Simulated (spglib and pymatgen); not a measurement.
## K₂ZrF₆: one structure

An unreduced description of a crystal follows.

```xyz
18
Lattice="6.5602 0.0000 0.0000 6.5602 0.0000 6.8827 3.2801 -5.7053 0.0000" Properties=species:S:1:pos:R:3 pbc="T T T"
F      4.4317    -0.5256     2.9562
F     14.2720    -3.9326     6.3975
F      7.7118    -3.9326     3.6114
F     12.2457    -1.6542     5.0045
F      4.4317    -0.5256     0.1701
F      5.7859    -5.1859     1.5631
F      8.9656    -2.8040     1.5631
F      6.4581    -2.8040     1.5631
F     12.3461    -4.9776     5.0045
F      9.6378    -4.9776     5.0045
F      9.7381    -1.6542     5.0045
F      9.6378    -5.1859     1.5631
K      7.7118    -1.1485     3.2843
K     10.9919    -3.3097     6.7256
K      7.7118    -1.1485     6.7246
K     10.9919    -3.3097     3.2833
Zr     7.7118    -4.4918     1.5631
Zr    14.2720    -5.6717     5.0045
```

Task: What is the symmetry of this crystal? Give space group, standard cell and sites.

Result: Orthorhombic, point group mmm, Pearson symbol oS36; the primitive cell holds 18 atoms. Sites, in one of the equivalent choices of origin:

Space group Cmcm (No. 63); a = 6.560 Å, b = 11.411 Å, c = 6.883 Å, α = 90.00°, β = 90.00°, γ = 90.00°

```
atom  site  symmetry       x       y       z
----  ----  --------  ------  ------  ------
K       8f       m..  0.0000  0.3447  0.0001
Zr      4c       m2m  0.0000  0.0517  0.7500
F       8f       m..  0.0000  0.1007  0.0476
F       8g       ..m  0.3089  0.3004  0.2500
F       8g       ..m  0.2936  0.0091  0.2500
```

The structure is the DFT-relaxed one (GGA, GGA+U or r2SCAN) of Materials Project entry mp-13596. Analysis: spglib and pymatgen, 0.01 Å.
